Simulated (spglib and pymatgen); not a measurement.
**La₅ZnPb₃ structure problem**

```cif
data_La10Pb6Zn2
_chemical_formula_sum 'La10 Zn2 Pb6'
_space_group_name_H-M_alt 'P63/mcm'
_space_group_IT_number 193
_space_group_name_Hall '-P 6c 2'
_cell_length_a 9.82996
_cell_length_b 9.82996
_cell_length_c 6.93621
_cell_angle_alpha 90.000
_cell_angle_beta 90.000
_cell_angle_gamma 120.000
loop_
_atom_site_label
_atom_site_type_symbol
_atom_site_symmetry_multiplicity
_atom_site_Wyckoff_symbol
_atom_site_fract_x
_atom_site_fract_y
_atom_site_fract_z
_atom_site_occupancy
La1 La 6 g 0.26934 0.26934 0.75000 1
La2 La 4 d 0.33333 0.66667 0.00000 1
Zn1 Zn 2 b 0.00000 0.00000 0.00000 1
Pb1 Pb 6 g 0.37855 0.37855 0.25000 1
```

Q: Which lines does a powder of this crystal give with neutron radiation (λ = 1.5401 Å)?

A: Simulated powder pattern, neutron, λ = 1.5401 Å (kinematic, ideal powder, no thermal factors, coherent scattering alone; the 30 strongest lines at most, above 1 %, up to 2θ = 90°):

```csv
2θ (°),I/Imax (%),hkl
25.66,11,(0002)
30.59,59,(2 1 -3 1)
31.49,82,(3 0 -3 0)
31.54,100,(1 1 -2 2)
40.31,20,(3 1 -4 1)
45.17,39,(2 2 -4 2)
48.36,18,(3 2 -5 1)
48.43,26,(2 1 -3 3)
52.73,18,(0004)
55.57,11,(3 1 -4 3)
56.07,9.7,(3 3 -6 0)
56.10,31,(4 1 -5 2)
58.86,24,(4 2 -6 1)
60.51,10,(5 0 -5 2)
62.09,26,(5 1 -6 1)
62.15,12,(3 2 -5 3)
62.72,50,(3 0 -3 4)
70.30,8.2,(5 2 -7 1)
71.34,18,(4 2 -6 3)
74.29,20,(5 1 -6 3)
74.38,14,(2 1 -3 5)
74.74,17,(5 2 -7 2)
78.57,7.5,(5 3 -8 0)+(7 0 -7 0)
80.15,6.9,(3 1 -4 5)
80.58,12,(3 3 -6 4)
81.52,8.2,(4 2 -6 4)
84.29,21,(5 3 -8 2)+(7 0 -7 2)
85.82,8.1,(3 2 -5 5)
86.15,8.5,(7 1 -8 0)
86.36,21,(1 1 -2 6)
```

Structure: Materials Project mp-1188901, relaxed with DFT. Worked out with spglib and pymatgen to 0.01 Å.
